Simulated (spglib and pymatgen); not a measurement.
# SmRh₂ in Fd-3m

Space group Fd-3m, origin choice 1 (No. 227); a = b = c = 7.5639 Å, α = β = γ = 90.00°

| atom | site | symmetry | x | y | z |
|---|---|---|---|---|---|
| Sm | 8b | -43m | 0.5000 | 0.5000 | 0.5000 |
| Rh | 16c | .-3m | 0.1250 | 0.1250 | 0.1250 |

All Rh atoms are moved by 0.15 Å along [010], the rest is kept.

Which space group has the crystal after this change?

Tetragonal, point group 4mm (order 8, from 48), Pearson symbol tI12. (No energy is implied.) Sites in one of the equivalent settings:

Space group I4₁md (No. 109); a = 5.3485 Å, b = 5.3485 Å, c = 7.5639 Å, α = 90.00°, β = 90.00°, γ = 90.00°

```tsv
atom	site	symmetry	x	y	z
Sm	4a	2mm.	0.0000	0.0000	0.2500
Rh	8b	.m.	0.2500	0.0000	0.6448
```

The structure is the DFT-relaxed one (GGA, GGA+U or r2SCAN) of Materials Project entry mp-840. (spglib and pymatgen; tolerance 0.01 Å.)
